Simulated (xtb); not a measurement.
CCl2F2, charge -1, doublet, geometry from GFN2-xTB of the parent state (a state made from the parent by changing its charge; the spin is typed, not shown lowest); xtb with GFN2-xTB.

Input for xtb:
```
$ xtb mol.xyz --gfn 2 --chrg -1 --uhf 1 --json

# file mol.xyz
5

F     -0.07568153    -1.18441871    -1.00793111
C     -0.02772612    -0.33888056     0.01794289
F     -0.10865886    -1.06866927     1.12722657
Cl    -1.40522901     0.77404077    -0.06366532
Cl     1.51260667     0.53837542    -0.00582389
```

What the program printed (banner, timings and long lists left out):

```
   ID    Z sym.   atoms
    1    9 F      1, 3
    2    6 C      2
    3   17 Cl     4, 5

           -------------------------------------------------
          |                Calculation Setup                |
           -------------------------------------------------

           -------------------------------------------------
          |                 G F N 2 - x T B                 |
           -------------------------------------------------

          ...................................................
          :                      SETUP                      :
          :.................................................:
          :  # basis functions                  32          :
          :  # atomic orbitals                  30          :
          :  # shells                           12          :
          :  # electrons                        33          :
          :  max. iterations                   250          :
          :  Hamiltonian                  GFN2-xTB          :
          :  restarted?                      false          :
          :  GBSA solvation                  false          :
          :  PC potential                    false          :
          :  electronic temp.          300.0000000     K    :
          :  accuracy                    1.0000000          :
          :  -> integral cutoff          0.2500000E+02      :
          :  -> integral neglect         0.1000000E-07      :
          :  -> SCF convergence          0.1000000E-05 Eh   :
          :  -> wf. convergence          0.1000000E-03 e    :
          :  Broyden damping             0.4000000          :
          :  net charge                         -1          :
          :  unpaired electrons                  1          :
          ...................................................

 iter      E             dE          RMSdq      gap      omega  full diag
   1    -20.7240970 -0.207241E+02  0.676E+00    1.74       0.0  T
   2    -20.8483442 -0.124247E+00  0.436E+00    1.64       1.0  T
   3    -20.8589242 -0.105800E-01  0.275E+00    1.69       1.0  T
   4    -20.8607168 -0.179263E-02  0.846E-01    1.69       1.0  T
   5    -20.8614956 -0.778738E-03  0.466E-01    1.74       1.0  T
   6    -20.8615068 -0.112374E-04  0.298E-01    1.73       1.0  T
   7    -20.8618145 -0.307739E-03  0.407E-02    1.76       1.1  T
   8    -20.8618159 -0.139757E-05  0.241E-02    1.76       1.9  T
   9    -20.8618169 -0.100580E-05  0.893E-03    1.76       5.0  T
  10    -20.8618170 -0.906689E-07  0.962E-04    1.76      46.5  T
  11    -20.8618170 -0.271936E-08  0.217E-04    1.76     206.0  T

   *** convergence criteria satisfied after 11 iterations ***

         :::::::::::::::::::::::::::::::::::::::::::::::::::::
         ::                     SUMMARY                     ::
         :::::::::::::::::::::::::::::::::::::::::::::::::::::
         :: total energy             -20.830590230045 Eh    ::
         :: gradient norm              0.152390785596 Eh/a0 ::
         :: HOMO-LUMO gap              1.759257582507 eV    ::
         ::.................................................::
         :: SCC energy               -20.861816705752 Eh    ::
         :: -> isotropic ES            0.141084484261 Eh    ::
         :: -> anisotropic ES         -0.013013177165 Eh    ::
         :: -> anisotropic XC         -0.036627663479 Eh    ::
         :: -> dispersion             -0.003616290055 Eh    ::
         :: repulsion energy           0.031226475706 Eh    ::
         :: add. restraining           0.000000000000 Eh    ::
         :: total charge              -1.000000000000 e     ::
         :::::::::::::::::::::::::::::::::::::::::::::::::::::

           -------------------------------------------------
          |                Property Printout                |
           -------------------------------------------------

    * Orbital Energies and Occupations

         #    Occupation            Energy/Eh            Energy/eV
      -------------------------------------------------------------
         1        2.0000           -0.8951014             -24.3569
       ...           ...                  ...                  ...
         5        2.0000           -0.4608348             -12.5400
         6        2.0000           -0.4225982             -11.4995
         7        2.0000           -0.4118790             -11.2078
         8        2.0000           -0.4073139             -11.0836
         9        2.0000           -0.3612167              -9.8292
        10        2.0000           -0.3516353              -9.5685
        11        2.0000           -0.3364484              -9.1552
        12        2.0000           -0.3022159              -8.2237
        13        2.0000           -0.2587059              -7.0397
        14        2.0000           -0.2580220              -7.0211
        15        2.0000           -0.2541693              -6.9163
        16        2.0000           -0.2474566              -6.7336
        17        1.0000           -0.0289372              -0.7874 (HOMO)
        18                          0.0357143               0.9718 (LUMO)
        19                          0.1668619               4.5405
        20                          0.1866754               5.0797
        21                          0.1989062               5.4125
        22                          0.1990636               5.4168
        23                          0.1991627               5.4195
        24                          0.1992303               5.4213
        25                          0.2002000               5.4477
        26                          0.2020845               5.4990
        27                          0.3372480               9.1770
        28                          0.3389436               9.2231
       ...                                ...                  ...
        30                          0.3543987               9.6437
      -------------------------------------------------------------
                  HL-Gap            0.0646515 Eh            1.7593 eV
             Fermi-level           -0.0674041 Eh           -1.8342 eV

     #   Z          covCN         q      C6AA      α(0)
     1   9 F        0.846    -0.254    11.803     4.059
     2   6 C        3.345     0.369    18.790     6.844
     3   9 F        0.846    -0.254    11.803     4.059
     4  17 Cl       1.068    -0.431   113.290    16.284
     5  17 Cl       1.068    -0.431   113.290    16.284

 Mol. C6AA /au·bohr⁶  :       1044.189019
 Mol. C8AA /au·bohr⁸  :      35507.993627
 Mol. α(0) /au        :         47.529442

Wiberg/Mayer (AO) data.
largest (>0.10) Wiberg bond orders for each atom

 ---------------------------------------------------------------------------
     #   Z sym  total        # sym  WBO       # sym  WBO       # sym  WBO
 ---------------------------------------------------------------------------
     1   9 F    1.059 --     2 C    0.948
     2   6 C    3.507 --     1 F    0.948     3 F    0.948     4 Cl   0.805
                             5 Cl   0.805
     3   9 F    1.059 --     2 C    0.948
     4  17 Cl   1.036 --     2 C    0.805     5 Cl   0.158
     5  17 Cl   1.036 --     2 C    0.805     4 Cl   0.158
 ---------------------------------------------------------------------------

Topologies differ in total number of bonds
Writing topology from bond orders to xtbtopo.mol

molecular dipole:
                 x           y           z       tot (Debye)
 q only:       -0.018      -0.223       0.012
   full:       -0.078      -0.950       0.050       2.427
molecular quadrupole (traceless):
                xx          xy          yy          xz          yz          zz
 q only:       -3.768       0.369       0.801      -0.124       0.124       2.967
  q+dip:       -8.826       0.925       2.602      -0.283       0.212       6.224
   full:       -8.289       0.868       2.429      -0.266       0.200       5.860

           -------------------------------------------------
          | TOTAL ENERGY              -20.830590230045 Eh   |
          | GRADIENT NORM               0.152390785596 Eh/α |
          | HOMO-LUMO GAP               1.759257582507 eV   |
           -------------------------------------------------

normal termination of xtb
```
